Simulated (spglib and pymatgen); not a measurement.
LaCu₅Sn in Pnma

```cif
data_Cu20La4Sn4
_chemical_formula_sum 'La4 Cu20 Sn4'
_space_group_name_H-M_alt 'Pnma'
_space_group_IT_number 62
_space_group_name_Hall '-P 2ac 2n'
_cell_length_a 8.35088
_cell_length_b 5.06094
_cell_length_c 10.64655
_cell_angle_alpha 90.000
_cell_angle_beta 90.000
_cell_angle_gamma 90.000
loop_
_atom_site_label
_atom_site_type_symbol
_atom_site_symmetry_multiplicity
_atom_site_Wyckoff_symbol
_atom_site_fract_x
_atom_site_fract_y
_atom_site_fract_z
_atom_site_occupancy
La1 La 4 c 0.24405 0.75000 0.05931 1
Cu1 Cu 4 c 0.32204 0.25000 0.24396 1
Cu2 Cu 8 d 0.06983 0.00074 0.31200 1
Cu3 Cu 4 c 0.42070 0.25000 0.01609 1
Cu4 Cu 4 c 0.06555 0.25000 0.10828 1
Sn1 Sn 4 c 0.14103 0.25000 0.86090 1
```

Question: Do the factor-group analysis of the Γ-point phonons.

Answer: Point group mmm, 28 atoms in the primitive cell, 84 modes. Γ = 13Ag + 8B1g + 13B2g + 8B3g + 8Au + 13B1u + 8B2u + 13B3u. Acoustic: B1u + B2u + B3u. IR active: 12B1u + 7B2u + 12B3u. Raman active: 13Ag + 8B1g + 13B2g + 8B3g. Silent: 8Au. (Labels as in phonopy's character tables, standard setting.)

Coordinates from mp-1211431 of the Materials Project (computed, not measured). (spglib and pymatgen; tolerance 0.01 Å.)
